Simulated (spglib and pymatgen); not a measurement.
**Na(MoSe)$_{3}$: a form to analyse**

The cell below is in an arbitrary setting: basis, origin, orientation and order of atoms are not standard.

```
CELL_PARAMETERS angstrom
    -13.31694     7.68854     0.00000
     -4.43898     7.68854     0.00000
      8.87796     0.00000    -4.52226
ATOMIC_POSITIONS crystal
  Mo 0.02029 0.54318 0.65016
  Mo 0.83864 0.77588 0.15016
  Mo 0.49477 0.25339 0.15016
  Mo 0.70498 0.69932 0.15016
  Mo 0.36416 0.06567 0.65016
  Mo 0.15394 0.61974 0.65016
  Na 0.84613 0.40953 0.65016
  Na 0.01280 0.90953 0.15016
  Se 0.36323 0.17618 0.15016
  Se 0.22905 0.99414 0.65016
  Se 0.49569 0.14288 0.65016
  Se 0.04528 0.22749 0.15016
  Se 0.62988 0.32492 0.15016
  Se 0.81365 0.09157 0.65016
```

Q: Reduce this cell to its standard setting and name the space group.

A: Hexagonal, point group 6/m, Pearson symbol hP14; the primitive cell holds 14 atoms. Sites, in one of the equivalent choices of origin:

Space group P6₃/m (No. 176); a = b = 8.8780 Å, c = 4.5223 Å, α = β = 90.00°, γ = 120.00°

```csv
atom,site,symmetry,x,y,z
Na,2c,-6..,0.3333,0.6667,0.2500
Mo,6h,m..,0.0255,0.1847,0.2500
Se,6h,m..,0.3658,0.3162,0.2500
```

Coordinates from mp-1103846 of the Materials Project (computed, not measured). (spglib and pymatgen; tolerance 0.01 Å.)
